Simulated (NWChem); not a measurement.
|  | SMILES | formula | geometry optimised at |
|---|---|---|---|
| A | [CH3][Be][CH3] | C2H6Be | B3LYP/6-31G* (spherical d) |
| B | [Cl][SbH2] | SbH2Cl | PBE0/def2-SVP |
| C | [SH][Ca][Cl] | CaHSCl | PBE0/def2-SVP |
| D | [BeH][CH](C)C | C3H8Be | PBE-D3(BJ)/def2-SVP |

Task: Rank by static isotropic polarisability, lowest first, as NWChem gives it at Hartree-Fock/def2-SVPD; def2 core potentials past Kr. Flexible species stand in one conformer each, which need not be the lowest.

Result: A (38.7 bohr³), D (52.0 bohr³), B (56.6 bohr³), C (59.7 bohr³)
